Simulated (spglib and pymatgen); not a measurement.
# Tl₃Cd₂I₇ in Pbam

Space group Pbam (No. 55); a = 14.0717 Å, b = 15.1644 Å, c = 4.5407 Å, α = β = γ = 90.00°

```csv
atom,site,symmetry,x,y,z
Tl,2c,..2/m,0.0000,0.5000,0.0000
Tl,4g,..m,0.1077,0.1366,0.0000
Cd,4h,..m,0.2546,0.3862,0.5000
I,4g,..m,0.3402,0.3057,0.0000
I,2b,..2/m,0.5000,0.5000,0.5000
I,4h,..m,0.2959,0.0635,0.5000
I,4h,..m,0.0650,0.3174,0.5000
```

Question: Do the factor-group analysis of the Γ-point phonons.

Answer: Point group mmm, 24 atoms in the primitive cell, 72 modes. Γ = 10Ag + 10B1g + 5B2g + 5B3g + 7Au + 7B1u + 14B2u + 14B3u. Acoustic: B1u + B2u + B3u. IR active: 6B1u + 13B2u + 13B3u. Raman active: 10Ag + 10B1g + 5B2g + 5B3g. Silent: 7Au. (Labels as in phonopy's character tables, standard setting.)

Structure: Materials Project mp-28432, relaxed with DFT. By spglib and pymatgen, symprec 0.01 Å.
